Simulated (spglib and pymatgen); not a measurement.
Zr$_{3}$AlAu$_{2}$ in Fd-3m

```cif
data_Al16Au32Zr48
_chemical_formula_sum 'Zr48 Al16 Au32'
_space_group_name_H-M_alt 'Fd-3m :1'
_space_group_IT_number 227
_space_group_name_Hall 'F 4d 2 3 -1d'
_cell_length_a 12.44389
_cell_length_b 12.44389
_cell_length_c 12.44389
_cell_angle_alpha 90.000
_cell_angle_beta 90.000
_cell_angle_gamma 90.000
loop_
_atom_site_label
_atom_site_type_symbol
_atom_site_symmetry_multiplicity
_atom_site_Wyckoff_symbol
_atom_site_fract_x
_atom_site_fract_y
_atom_site_fract_z
_atom_site_occupancy
Zr1 Zr 48 f 0.00000 0.00000 0.30299 1
Al1 Al 16 c 0.12500 0.12500 0.12500 1
Au1 Au 32 e 0.33714 0.33714 0.33714 1
```

### Question
Decompose the zone-centre vibrations into irreducible representations and say which are IR or Raman active.

### Answer
Point group m-3m, 24 atoms in the primitive cell, 72 modes. Γ = 2A1g + 2Eg + 3T1g + 5T2g + 3A2u + 3Eu + 7T1u + 4T2u. Acoustic: T1u. IR active: 6T1u. Raman active: 2A1g + 2Eg + 5T2g. Silent: 3T1g + 3A2u + 3Eu + 4T2u. (Labels as in phonopy's character tables, standard setting.)

Coordinates from mp-1191176 of the Materials Project (computed, not measured). Worked out with spglib and pymatgen to 0.01 Å.
